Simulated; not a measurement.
# Structural relaxation of random alloy of the hcp Co-W line, x = 0.0625 (64 atoms)

Wanted: the relaxed structure of random alloy of the hcp Co-W line, x = 0.0625 (64 atoms) and its electronic structure.

Main program and level: unnamed code; Kohn-Sham DFT, PBE, PAW (set soft_2), plane waves.

### 1. The structure

The cell holds 64 atoms: 4 W and 60 Co. Its edges and angles: a = 10.033 Å, b = 10.033 Å, c = 8.170 Å, α = 90.0°, β = 90.0°, γ = 120.0°. It derives from Co (hcp Co-W) and W, repeated 4×4×2. Hcp Co-W: 64 atoms, 4 of 64 Co sites given to W at random, cell and internal coordinates interpolated linearly between the end members (Vegard's rule); not relaxed, displaced by a Gaussian of 0.02 Å. Lattice constants are starting values near those of PBE.

Limits known from the start: The host structure and its lattice constant were typed by rule, without a check against the phase diagram. Spin–orbit coupling is left out, which matters for the levels of the heavy elements.

### 2. Single point at the start

The forces at the start show how far the geometry lies from a minimum of this functional.

Contents of input.yaml:

```yaml
crystal:
  lattice:
    - [10.03308, 0.0, 0.0]
    - [-5.01654, 8.6889, 0.0]
    - [0.0, 0.0, 8.16962]
  atoms:
    - { symbol: W, position: [0.00253, 0.99859, 0.99871] }
    - { symbol: Co, position: [0.08219, 0.16866, 0.24437], spin: 1.7 }
    - { symbol: Co, position: [0.0026, 0.99825, 0.50078], spin: 1.7 }
    - { symbol: Co, position: [0.08452, 0.17003, 0.74496], spin: 1.7 }
    - { symbol: Co, position: [0.99892, 0.24912, 0.00278], spin: 1.7 }
    - { symbol: Co, position: [0.08094, 0.41627, 0.24785], spin: 1.7 }
    - { symbol: Co, position: [0.00075, 0.25134, 0.49731], spin: 1.7 }
    - { symbol: Co, position: [0.08665, 0.41874, 0.75123], spin: 1.7 }
    - { symbol: Co, position: [0.00101, 0.49843, 0.9997], spin: 1.7 }
    - { symbol: Co, position: [0.08116, 0.66605, 0.2513], spin: 1.7 }
    - { symbol: Co, position: [0.99816, 0.49909, 0.49832], spin: 1.7 }
    - { symbol: Co, position: [0.08088, 0.66512, 0.74997], spin: 1.7 }
    - { symbol: Co, position: [0.99804, 0.75054, 0.00406], spin: 1.7 }
    - { symbol: Co, position: [0.08459, 0.91623, 0.24783], spin: 1.7 }
    - { symbol: Co, position: [0.00046, 0.7539, 0.50012], spin: 1.7 }
    - { symbol: Co, position: [0.08228, 0.91711, 0.75514], spin: 1.7 }
    - { symbol: Co, position: [0.25095, 0.00142, 0.00073], spin: 1.7 }
    - { symbol: Co, position: [0.33132, 0.16404, 0.24914], spin: 1.7 }
    - { symbol: Co, position: [0.25026, 0.00135, 0.50205], spin: 1.7 }
    - { symbol: Co, position: [0.33552, 0.16732, 0.75217], spin: 1.7 }
    - { symbol: Co, position: [0.24994, 0.25288, 0.00126], spin: 1.7 }
    - { symbol: W, position: [0.3333, 0.41779, 0.24981] }
    - { symbol: W, position: [0.254, 0.2535, 0.50535] }
    - { symbol: Co, position: [0.32889, 0.41334, 0.74877], spin: 1.7 }
    - { symbol: Co, position: [0.25133, 0.50202, 0.00077], spin: 1.7 }
    - { symbol: Co, position: [0.32895, 0.66596, 0.25203], spin: 1.7 }
    - { symbol: Co, position: [0.25134, 0.50175, 0.49946], spin: 1.7 }
    - { symbol: Co, position: [0.33315, 0.6671, 0.751], spin: 1.7 }
    - { symbol: Co, position: [0.25053, 0.75027, 0.99836], spin: 1.7 }
    - { symbol: Co, position: [0.33423, 0.91695, 0.25277], spin: 1.7 }
    - { symbol: W, position: [0.2526, 0.75043, 0.49908] }
    - { symbol: Co, position: [0.33255, 0.91764, 0.75019], spin: 1.7 }
    - { symbol: Co, position: [0.49936, 0.0001, 0.99848], spin: 1.7 }
    - { symbol: Co, position: [0.58421, 0.16564, 0.253], spin: 1.7 }
    - { symbol: Co, position: [0.50149, 0.00137, 0.49732], spin: 1.7 }
    - { symbol: Co, position: [0.58452, 0.16837, 0.74767], spin: 1.7 }
    - { symbol: Co, position: [0.49951, 0.25008, 0.99664], spin: 1.7 }
    - { symbol: Co, position: [0.58494, 0.41861, 0.2479], spin: 1.7 }
    - { symbol: Co, position: [0.49919, 0.24698, 0.49991], spin: 1.7 }
    - { symbol: Co, position: [0.5814, 0.41925, 0.751], spin: 1.7 }
    - { symbol: Co, position: [0.49906, 0.49822, 0.00312], spin: 1.7 }
    - { symbol: Co, position: [0.58512, 0.66239, 0.25303], spin: 1.7 }
    - { symbol: Co, position: [0.50363, 0.50078, 0.49706], spin: 1.7 }
    - { symbol: Co, position: [0.58485, 0.66625, 0.74852], spin: 1.7 }
    - { symbol: Co, position: [0.49818, 0.75127, 0.00194], spin: 1.7 }
    - { symbol: Co, position: [0.58269, 0.91786, 0.2472], spin: 1.7 }
    - { symbol: Co, position: [0.50165, 0.75011, 0.49954], spin: 1.7 }
    - { symbol: Co, position: [0.58413, 0.91867, 0.75184], spin: 1.7 }
    - { symbol: Co, position: [0.75121, 0.00032, 0.00019], spin: 1.7 }
    - { symbol: Co, position: [0.83483, 0.1672, 0.25167], spin: 1.7 }
    - { symbol: Co, position: [0.74658, 0.9944, 0.50254], spin: 1.7 }
    - { symbol: Co, position: [0.8382, 0.16768, 0.74975], spin: 1.7 }
    - { symbol: Co, position: [0.74959, 0.24973, 4.0e-05], spin: 1.7 }
    - { symbol: Co, position: [0.8305, 0.41548, 0.24756], spin: 1.7 }
    - { symbol: Co, position: [0.75015, 0.24932, 0.50121], spin: 1.7 }
    - { symbol: Co, position: [0.83412, 0.41894, 0.75052], spin: 1.7 }
    - { symbol: Co, position: [0.75218, 0.49563, 0.99842], spin: 1.7 }
    - { symbol: Co, position: [0.83804, 0.67249, 0.24939], spin: 1.7 }
    - { symbol: Co, position: [0.74983, 0.49948, 0.50326], spin: 1.7 }
    - { symbol: Co, position: [0.83354, 0.66823, 0.74922], spin: 1.7 }
    - { symbol: Co, position: [0.74782, 0.75072, 0.00123], spin: 1.7 }
    - { symbol: Co, position: [0.83578, 0.91641, 0.24849], spin: 1.7 }
    - { symbol: Co, position: [0.7514, 0.75055, 0.50069], spin: 1.7 }
    - { symbol: Co, position: [0.83452, 0.91934, 0.7509], spin: 1.7 }
magnetization:
  spin_polarized: true
kpoints:
  mp_grid: { grid: [2, 2, 2] }
hamiltonian:
  xc: pbe
scf:
  occupations: { method: fermi_dirac, width: 0.1 }
  lower_state_search: "off"
output:
  forces: true
```

On the command line:

```sh
$ dft run input.yaml --threads 6 --pin off --max-ram 76800MiB --backend cuda --events-out ev --progress --plain --runs-dir out
```

Numbers of over 12 decimals in the logs are rounded to 6 here.

The log of the run:

```text
Engine: dft, x86_64-unknown-linux-gnu
Pseudopotentials: kind: paw
Pseudopotential: W, paw, valence charge 14, recommended cutoff 420 eV (normal), W.paw
Pseudopotential: Co, paw, valence charge 17, recommended cutoff 420 eV (normal), Co.paw
[... 5 lines on functional and potentials left out ...]
device memory: the entry about to start is reckoned to put 21.8 GiB on a device that reports 78.6 GiB free
GPU FFT provider: cuFFT
GPU libraries: cuBLAS 13.8.2, cuFFT 12.4.0, cuSOLVER 12.3.4
Crystal: 64 atoms, lattice volume = 712.198 Å³
Basis set: ecut = 420 eV, 13863 PW (Γ), exchange–correlation on 144×144×120 points (8 copies of the dense FFT grid, shifted against one another)
Bands: 707, of which v1, the nominal top of the filled ones, is band 538 counted from 1 (537 counted from 0)
Symmetry: 1 space group operations
Space group: P1 (ITA 1), of the structure as read, at distance tolerance 8.9e-5 Å
Magnetic group: BNS 1.1 (UNI 1), of the structure as read, at distance tolerance 8.9e-5 Å
k-points: 8
[... 5 lines on functional and potentials left out ...]
Initial density: superposition of atomic densities (chi_scale 0.1, normalization cell, long waves kept (reshape's long-wave potential 0.24 eV rms))
Starting moments: Σ|m| = 102 μB on 60 of 64 sites
Initial wavefunctions: pseudopotential atomic-orbital guess
GPU buffer pool allocated for 311040 grid points (all kernels)
GPU transforms: local potential and band sums: pruned to the plane-wave sphere, on 72×72×60
Functional: x = pbe(κ = 0.804, μ = 0.219515), c = pbe(β = 0.066725)
SCF iter   1: F=—  HF=-349132.298812 eV  |F-HF|=—  |Δ(HF+E_count)|=         —  Δρ=1.11e-1 (↑5.89e-2 ↓1.11e-1)  dr2=6.32e2  dr2_m=9.12e0  M=80.250 μB ∫|m|=84.321 μB  β_m=0.30  ethr=3.10e-3  ⟨swp⟩=4.0  Hψ=33173  notcnv=0  defer=920
preconditioner: auto → Kerker (q_TF=auto, 2.923 Å⁻¹)  [metal: Δε(μ)=0.003 eV  Ē_g=8.226 eV  σ=0.100 eV  W_gap=0.01  n_scr=282 (ndim 8)  ℏωp=33.1 eV  f_vac=0.000  D(μ)=73.24/eV (n_scr^D=970)]
spin=Collinear: Kerker preconditioning applied to the charge; magnetization (m = ρ↑ − ρ↓) channel mixes plain (no charge-response kernel on spin).
SCF iter   2: F=—  HF=-349127.449081 eV  |F-HF|=—  |Δ(HF+E_count)|=    4.85e0  Δρ=1.76e-1 (↑7.89e-2 ↓1.76e-1)  dr2=4.20e2  dr2_m=2.22e1  M=76.272 μB ∫|m|=82.051 μB  β_m=0.30  ethr=3.10e-3  ⟨swp⟩=2.2  Hψ=22833  notcnv=0  defer=1542
SCF iter   3: F=—  HF=-349114.670476 eV  |F-HF|=—  |Δ(HF+E_count)|=    1.28e1  Δρ=8.42e-2 (↑4.61e-2 ↓8.42e-2)  dr2=2.87e2  dr2_m=3.70e0  M=79.060 μB ∫|m|=86.088 μB  β_m=0.30  ethr=3.10e-3  ⟨swp⟩=3.6  Hψ=21820  notcnv=0  defer=1526
SCF iter   4: F=—  HF=-349107.157959 eV  |F-HF|=—  |Δ(HF+E_count)|=    7.51e0  Δρ=5.94e-2 (↑3.53e-2 ↓5.94e-2)  dr2=5.58e1  dr2_m=3.22e0  M=81.303 μB ∫|m|=89.259 μB  β_m=0.30  ethr=3.10e-3  ⟨swp⟩=2.9  Hψ=16104  notcnv=0  defer=1479
SCF iter   5: F=—  HF=-349106.429025 eV  |F-HF|=—  |Δ(HF+E_count)|=   7.29e-1  Δρ=4.02e-2 (↑1.93e-2 ↓4.02e-2)  dr2=1.75e1  dr2_m=2.58e0  M=82.350 μB ∫|m|=91.029 μB  β_m=0.30  ethr=3.10e-3  ⟨swp⟩=2.8  Hψ=14086  notcnv=0  defer=1475
SCF iter   6: F=—  HF=-349106.186208 eV  |F-HF|=—  |Δ(HF+E_count)|=   2.43e-1  Δρ=1.90e-2 (↑1.39e-2 ↓1.90e-2)  dr2=1.63e0  dr2_m=1.52e0  M=82.396 μB ∫|m|=91.830 μB  β_m=0.30  ethr=1.63e-3  ⟨swp⟩=2.1  Hψ=11253  notcnv=0  defer=1470
SCF iter   7: F=—  HF=-349106.407855 eV  |F-HF|=—  |Δ(HF+E_count)|=   2.22e-1  Δρ=2.05e-2 (↑1.24e-2 ↓2.05e-2)  dr2=2.38e0  dr2_m=1.30e0  M=82.546 μB ∫|m|=92.521 μB  β_m=0.30  ethr=1.51e-4  ⟨swp⟩=2.2  Hψ=11681  notcnv=0  defer=1455
SCF iter   8: F=—  HF=-349106.478937 eV  |F-HF|=—  |Δ(HF+E_count)|=   7.11e-2  Δρ=1.21e-2 (↑1.19e-2 ↓1.21e-2)  dr2=3.70e-1  dr2_m=8.54e-1  M=82.795 μB ∫|m|=93.163 μB  β_m=0.30  ethr=1.51e-4  ⟨swp⟩=2.4  Hψ=14268  notcnv=0  defer=1455
SCF iter   9: F=—  HF=-349106.544182 eV  |F-HF|=—  |Δ(HF+E_count)|=   6.52e-2  Δρ=1.07e-2 (↑9.85e-3 ↓1.07e-2)  dr2=2.49e-1  dr2_m=6.31e-1  M=82.769 μB ∫|m|=93.535 μB  β_m=0.30  ethr=3.44e-5  ⟨swp⟩=1.6  Hψ=10795  notcnv=0  defer=1455
Mixer restart at iter 9: flushing history
spin-set hold released at iteration 9 (site moments contracting): the magnetisation degrees of freedom join the quasi-Newton model from the next iteration; the mixer history was flushed
[...]
SCF iter  26: F=—  HF=-349106.695673 eV  |F-HF|=—  |Δ(HF+E_count)|=   3.27e-7  Δρ=4.12e-5 (↑1.88e-5 ↓4.12e-5)  dr2=2.04e-5  dr2_m=1.58e-6  M=83.439 μB ∫|m|=95.666 μB  β_m=0.37  ethr=4.01e-9  ⟨swp⟩=1.0  Hψ=9862  notcnv=0  defer=1450
SCF iter  27: F=—  HF=-349106.695673 eV  |F-HF|=—  |Δ(HF+E_count)|=   2.27e-7  Δρ=3.98e-5 (↑1.77e-5 ↓3.98e-5)  dr2=3.08e-5  dr2_m=1.48e-6  M=83.438 μB ∫|m|=95.666 μB  β_m=0.29  ethr=1.90e-9  ⟨swp⟩=1.4  Hψ=9992  notcnv=0  defer=1450
SCF iter  28: F=—  HF=-349106.695672 eV  |F-HF|=—  |Δ(HF+E_count)|=   8.49e-7  Δρ=1.44e-5 (↑7.51e-6 ↓1.44e-5)  dr2=1.73e-6  dr2_m=4.08e-7  M=83.438 μB ∫|m|=95.667 μB  β_m=0.34  ethr=1.90e-9  ⟨swp⟩=1.0  Hψ=9862  notcnv=0  defer=1450
SCF iter  29: F=—  HF=-349106.695672 eV  |F-HF|=—  |Δ(HF+E_count)|=   1.18e-7  Δρ=1.52e-5 (↑8.49e-6 ↓1.52e-5)  dr2=2.87e-6  dr2_m=2.64e-7  M=83.438 μB ∫|m|=95.666 μB  β_m=0.34  ethr=1.61e-10  ⟨swp⟩=2.4  Hψ=14928  notcnv=0  defer=1450
SCF iter  30: F=—  HF=-349106.695672 eV  |F-HF|=—  |Δ(HF+E_count)|=   4.28e-8  Δρ=1.86e-5 (↑7.17e-6 ↓1.86e-5)  dr2=3.71e-6  dr2_m=3.45e-7  M=83.438 μB ∫|m|=95.666 μB  β_m=0.29  ethr=1.61e-10  ⟨swp⟩=2.0  Hψ=12152  notcnv=0  defer=1450
SCF iter  31: F=—  HF=-349106.695672 eV  |F-HF|=—  |Δ(HF+E_count)|=   4.37e-8  Δρ=1.62e-5 (↑5.29e-6 ↓1.62e-5)  dr2=2.77e-6  dr2_m=2.46e-7  M=83.438 μB ∫|m|=95.666 μB  β_m=0.22  ethr=1.61e-10  ⟨swp⟩=1.8  Hψ=10237  notcnv=0  defer=1450
SCF iter  32: F=—  HF=-349106.695672 eV  |F-HF|=—  |Δ(HF+E_count)|=   7.04e-8  Δρ=4.32e-6 (↑2.93e-6 ↓4.32e-6)  dr2=2.01e-7  dr2_m=4.12e-8  M=83.437 μB ∫|m|=95.665 μB  β_m=0.30  ethr=1.61e-10  ⟨swp⟩=1.0  Hψ=9862  notcnv=0  defer=1450
SCF iter  33: F=—  HF=-349106.695672 eV  |F-HF|=—  |Δ(HF+E_count)|=   2.04e-9  Δρ=3.55e-6 (↑1.74e-6 ↓3.55e-6)  dr2=1.23e-7  dr2_m=1.78e-8  M=83.437 μB ∫|m|=95.665 μB  β_m=0.27  ethr=9.29e-12  ⟨swp⟩=3.0  Hψ=23710  notcnv=0
SCF iter  34: F=—  HF=-349106.695672 eV  |F-HF|=—  |Δ(HF+E_count)|=   1.34e-9  Δρ=3.47e-6 (↑1.67e-6 ↓3.47e-6)  dr2=1.44e-7  dr2_m=1.47e-8  M=83.437 μB ∫|m|=95.665 μB  β_m=0.21  ethr=9.29e-12  ⟨swp⟩=2.6  Hψ=20862  notcnv=0
SCF iter  35: F=-349106.695672 eV  HF=-349106.695672 eV  |F-HF|=2.61e-8  |Δ(HF+E_count)|=   3.55e-9  Δρ=1.64e-6 (↑1.25e-6 ↓1.64e-6)  dr2=3.11e-8  dr2_m=5.54e-9  M=83.437 μB ∫|m|=95.665 μB  ethr=9.29e-12  ⟨swp⟩=2.0  Hψ=21254  notcnv=0
SCF 1 converged in 35 iterations: F = -349106.695672 eV  dr2 = 3.11e-8
  greatest PAW one-centre occupation: 1.001 electrons in one spin orbital (limit 2), on the Co atom at site 54 (counted from 0), in its partial waves of l = 1
SCF converged after 35 iterations
Magnetization: 83.4372 μB (579.7186 up, 496.2814 down)
Absolute magnetization: 95.6926 μB (∫|ρ↑−ρ↓|, with the PAW one-centre terms)
Spin contamination: 2.0283 ħ² per cell (⟨S²⟩ above its minimum at these occupations)
Per-site moments (μB) at R_I (Å): [(-0.355630, 1.003845), (0.943349, 1.003620), (1.477703, 1.006881), (1.159603, 1.009256), (1.468177, 1.003620), [...]
Free energy (F): -349106.695672 eV
Harris-Foulkes:  -349106.695672 eV  (|F-HF|=2.61e-8)
Internal energy: -349104.491056 eV  (E = F + TS)
E sigma→0 (E₀):  -349105.593364 eV
Entropy (-TS):   -2.204616 eV (-34.447 meV/atom)
Fermi energy:    19.081499 eV
--- Per-component energies (eV) ---
  E_band       = -14754.062902
  E_kinetic    = 29046.716180
  E_local      = -174236.654043  (includes V_loc(G=0)·N_el)
  E_nonlocal   = 27241.148460
  E_hartree    = 73140.919228
  E_xc         = -10615.292605
  E_vxc        = -13276.218508  (∫ρ·V_xc dr)
  E_paw        = -125155.612493  (= ΣΔE_a)
  E_vpaw       = -29810.896442  (= ΣTr[D̂ρ^β])
  E_aug_tail   = 0.004826  (compensation charges beyond the density's cutoff)
  E_ewald      = -168525.720609
  E_smearing   = -2.204616  (= −TS)
  E_closure    = 0.000000  (closes the sum)
  Σ components = -349106.695672   (vs F -349106.695672, Δ=0.00e0)
--- Forces (eV/Å), atoms counted from 1 ---
  atom   1  W     -0.41041191     0.32877791     0.07423123
  atom   2  Co    -0.28527979    -0.36452016     0.60378104
  atom   3  Co    -0.56505751    -0.22487115    -0.11446227
  atom   4  Co    -0.36891406    -0.17965733     0.46476187
  atom   5  Co    -0.23978494     0.56775637    -0.23740542
  atom   6  Co    -0.36999547     0.08058380     0.19937705
  atom   7  Co    -0.46066316    -0.04010696     0.05388515
  atom   8  Co    -0.24594980    -0.07311522    -0.16658007
  atom   9  Co    -0.06575755     0.12507739    -0.00451235
  atom  10  Co    -0.18266171    -0.13285780    -0.44359722
  atom  11  Co    -0.07628293    -0.33688057     0.09725060
  atom  12  Co    -0.18082989     0.02090941     0.35726548
  atom  13  Co     0.49805812    -0.70633159    -0.29698687
  atom  14  Co     0.33814209    -0.00086269     0.64993203
[...]
atom  63  Co     0.01764466    -0.03766413    -0.01253435
  atom  64  Co    -0.26981370    -0.36870731    -0.44527468
  max |Σ_I F_I| component: 6.09e-6 eV/Å
```

Wall time 11 s (1 × NVIDIA H100 80GB HBM3 with 6 threads of AMD EPYC 7R13 (Zen 3), shared host); peak memory 1.6 GiB.

The column dr2 measures how far the density is from self-consistency, as an energy; F and HF (Harris–Foulkes) agree once it is small.

That memory is the host's; the program planned up to 21.8 GiB on the GPU.

The run gave:

```yaml
free_energy: -349106.6957 eV
free_energy_per_atom: -5454.7921 eV/atom
scf_cycles: 35
r_m_s_force_component: 0.3653 eV/Å
longest_force: 1.725 eV/Å
fermi_energy: 19.08 eV
total_moment: 83.44 μB
absolute_moment: 95.69 μB
```

The r.m.s. force component of 0.37 eV/Å sets the starting point.

Length of the force by element:

```
element  coordination  atoms  mean length of the force (eV/Å)  spread   least  most
     Co           all     60                            0.500   0.266  0.0434  1.24
      W           all      4                             1.11   0.597   0.503  1.73
```

(Continued in part 2 of 4.)

[Logs are printed without paths, hosts, clocks, repeated set-up lines and the standing remarks that a program may print on its own settings, such as how far it seeks lower states.]

[Hosts, paths, dates, database ids (printed as entryN), source tags and the programs' standing remarks are cut or masked in the printed files.]
